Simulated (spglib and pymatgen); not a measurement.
# Gd: a form to analyse

A powder of Gd is trigonal.

Simulated powder pattern, Co Kα, λ = 1.79026 Å (kinematic, ideal powder, no thermal factors, no anomalous dispersion; the 18 strongest lines at most, above 1 %, up to 2θ = 90°):

| 2θ (°) | I/Imax (%) |
|---|---|
| 33.14 | 35 |
| 33.84 | 15 |
| 35.11 | 51 |
| 36.52 | 100 |
| 38.42 | 84 |
| 43.16 | 7.2 |
| 45.91 | 17 |
| 52.05 | 9.2 |
| 55.41 | 4.0 |
| 58.75 | 36 |
| 62.62 | 23 |
| 66.47 | 17 |
| 69.14 | 4.5 |
| 70.32 | 43 |
| 71.19 | 15 |
| 72.41 | 14 |
| 74.21 | 6.2 |
| 79.03 | 4.0 |

Q: Assign Miller indices and find the cell.

A: Centring R, a = 3.650 Å, b = 3.650 Å, c = 26.707 Å, α = 90.00°, β = 90.00°, γ = 120.00°. Lines: 33.14° (1 0 -1 1), 33.84° (0 1 -1 2), 35.11° (0009), 36.52° (1 0 -1 4), 38.42° (0 1 -1 5), 43.16° (1 0 -1 7), 45.91° (0 1 -1 8), 52.05° (1 0 -1 10), 55.41° (0 1 -1 11), 58.75° (1 1 -2 0), 62.62° (1 0 -1 13), 66.47° (0 1 -1 14), 69.14° (0 2 -2 1), 70.32° (1 1 -2 9), 71.19° (0 2 -2 4), 72.41° (2 0 -2 5), 74.21° (0 0 0 18), 79.03° (0 1 -1 17). The structure behind the pattern has space group R-3m, hexagonal axes (No. 166); the lines alone need not fix it.

Coordinates from mp-570087 of the Materials Project (computed, not measured). By spglib and pymatgen, symprec 0.01 Å.
